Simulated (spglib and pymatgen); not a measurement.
Total pair distribution g(r) of the ideal crystal, all pairs weighted alike, broadened by a Gaussian of σ = 0.08 Å:

(r (Å), g(r)): (1.4, 0.00); (1.5, 0.06); (1.6, 0.63); (1.7, 1.87); (1.8, 1.70); (1.9, 0.44); (2.0, 0.17); (2.1, 1.03); (2.2, 2.18); (2.3, 1.33); (2.4, 0.41); (2.5, 1.11); (2.6, 2.26); (2.7, 1.74); (2.8, 0.98); (2.9, 0.72); (3.0, 0.71); (3.1, 0.74); (3.2, 0.96); (3.3, 0.94); (3.4, 0.36); (3.5, 0.40); (3.6, 1.20); (3.7, 1.64); (3.8, 1.05); (3.9, 0.58); (4.0, 0.77); (4.1, 0.92); (4.2, 0.95); (4.3, 1.06); (4.4, 1.19); (4.5, 1.38); (4.6, 1.33); (4.7, 1.11); (4.8, 1.13); (4.9, 0.84); (5.0, 0.51); (5.1, 0.82); (5.2, 1.26); (5.3, 1.24); (5.4, 1.18); (5.5, 1.08); (5.6, 1.00); (5.7, 0.90); (5.8, 0.94); (5.9, 0.95); (6.0, 0.70)

Question: Which structure gives this pair distribution?
(A) LuCoO3, Pnma (No. 62), a = 5.4503 Å, b = 7.3056 Å, c = 5.0672 Å, α = β = γ = 90.00°
(B) Lu(CoB)4, P4₂/nmc, origin choice 1 (No. 137), a = b = 4.9785 Å, c = 6.9214 Å, α = β = γ = 90.00°
(C) Lu3Co11B4, P6/mmm (No. 191), a = b = 4.9890 Å, c = 9.7874 Å, α = β = 90.00°, γ = 120.00°
(D) LuCoB4, Pbam (No. 55), a = 5.8201 Å, b = 11.2696 Å, c = 3.3004 Å, α = β = γ = 90.00°

Answer: D, LuCoB4, Pbam (No. 55), a = 5.8201 Å, b = 11.2696 Å, c = 3.3004 Å, α = β = γ = 90.00°

Other candidates: Lu(CoB)4, DFT-relaxed, Materials Project mp-1189538; Lu3Co11B4, DFT-relaxed, Materials Project mp-1188111; LuCoO3, DFT-relaxed, Materials Project mp-550950.

Structure: Materials Project mp-1210846, relaxed with DFT. (spglib and pymatgen; tolerance 0.01 Å.)
